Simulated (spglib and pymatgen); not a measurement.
Mg$_{4}$CuNi in P6₂22

Space group P6₂22 (No. 180); a = b = 5.165 Å, c = 13.359 Å, α = β = 90.00°, γ = 120.00°

```json
[
 {"atom": "Mg", "site": "6i", "symmetry": "..2", "x": "0.1613", "y": "0.3226", "z": "0.0000"},
 {"atom": "Mg", "site": "6f", "symmetry": "2..", "x": "0.5000", "y": "0.5000", "z": "0.2186"},
 {"atom": "Cu", "site": "3d", "symmetry": "222", "x": "0.5000", "y": "0.0000", "z": "0.5000"},
 {"atom": "Ni", "site": "3b", "symmetry": "222", "x": "0.0000", "y": "0.0000", "z": "0.1667"}
]
```

In the conventional cell, repeated periodically, the Mg atom at (0.1613, 0.3226, 0.0000) of the first cell is removed; no atom relaxes.

Give the symmetry of the changed crystal and its independent sites.

Monoclinic, point group 2 (order 2, from 12), Pearson symbol mS34. Sites in one of the equivalent settings:

Space group C2 (No. 5); a = 5.165 Å, b = 8.947 Å, c = 13.359 Å, α = β = γ = 90.00°

```csv
atom,site,symmetry,x,y,z
Mg,2a,2,0.0000,0.8387,0.0000
Mg,4c,1,0.2581,0.4194,0.6667
Mg,4c,1,0.2419,0.0806,0.6667
Mg,4c,1,0.0000,0.5000,0.1147
Mg,4c,1,0.2500,0.2500,0.2186
Mg,4c,1,0.2500,0.2500,0.4480
Cu,2b,2,0.0000,0.5000,0.5000
Cu,4c,1,0.2500,0.2500,0.8333
Ni,2b,2,0.5000,0.5000,0.5000
Ni,4c,1,0.0000,0.0000,0.1667
```

The structure is the DFT-relaxed one (GGA, GGA+U or r2SCAN) of Materials Project entry mp-1222193. (spglib and pymatgen; tolerance 0.01 Å.)
